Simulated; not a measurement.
Consider the energy of configuration A over configuration B. The value is E(A) − E(B).

Cell A: a stack of composition Sc2NO2 on the in-plane vectors of Sc (hcp, P6₃/mmc) (0001), but not a cut of that crystal, 5 atoms, hexagonal cell of 3.32 Å (9.5 Å²), symmetry P-3m1, 4.6 Å thick under 16 Å of vacuum, so it may be strained; planes from bottom to top: O | Sc | N | Sc | O; foreign atoms: N bound to 6 Sc at 2.40 Å; two times O bound to 3 Sc at 2.09 Å; a model cell; partly filled levels (a metallic host or states in the gap) with PBE; spin state with PBE: run without spin, k-point mesh 16×16×1.
```xyz
5
Lattice="3.3178 0.0000 0.0000 1.6589 2.8733 0.0000 0.0000 0.0000 20.3193" Properties=species:S:1:pos:R:3 pbc="T T T"
N      0.0000     0.0000    10.1596
Sc     1.6589     0.9578    11.6089
Sc     3.3178     1.9155     8.7103
O      0.0000     0.0000    12.4529
O      0.0000     0.0000     7.8664
```

Cell B: a stack of composition Sc2NO2 on the in-plane vectors of Sc (hcp, P6₃/mmc) (0001), but not a cut of that crystal, 5 atoms, hexagonal cell of 3.32 Å (9.5 Å²), symmetry P-3m1, 4.3 Å thick under 16 Å of vacuum, so it may be strained; planes from bottom to top: O | Sc | N | Sc | O; foreign atoms: N bound to 6 Sc at 2.38 Å; two times O bound to 3 Sc at 2.05 Å; a model cell; partly filled levels (a metallic host or states in the gap) with PBE; spin state with PBE: run without spin, k-point mesh 16×16×1.
```
Sc2NO2
1.0
    3.31781     0.00000     0.00000
    1.65890     2.87330     0.00000
    0.00000     0.00000    20.31925
N Sc O
1 2 2
Cartesian
  0.00000   0.00000  10.15963
  1.65890   0.95777  11.56882
  3.31781   1.91554   8.75044
  3.31781   1.91554  12.31147
  1.65890   0.95777   8.00779
```

Plane-wave PAW calculations with the program, its PAW set soft_1, cutoff 420 eV, 500 eV for r2SCAN. The structures are at rest with PBE, within the held lattices; other levels are single points on them. Neutral cells; Fermi-Dirac smearing of at most 0.10 eV in the solids, energies taken to zero width. The lattices are those relaxed with PBE or held as stated, so at other levels the solids can be strained, which adds to the spread. A dispersion term (D3(BJ), or D4 for r2SCAN) was computed beside these levels and is taken off wherever the name lacks it. No zero-point or thermal terms. The structures are the rest points that the relaxations reached, not proven lowest. No correction for cell size. Cell A has symmetry P-3m1 and got no random move, so less symmetric positions, which may lie lower, weren't tried. Cell B has symmetry P-3m1 and got no random move, so less symmetric positions, which may lie lower, weren't tried.

**Question.** What value does PBE give?

**Answer.** 1.08 eV for A less B, so B lies lower.

**Question.** How does the value move with the functional?

**Answer.** 
| Method | value (eV) | less PBE |
|---|---|---|
| r2SCAN | 1.21 | 0.13 |

The levels span 0.13 eV, from PBE (1.08) to r2SCAN (1.21).
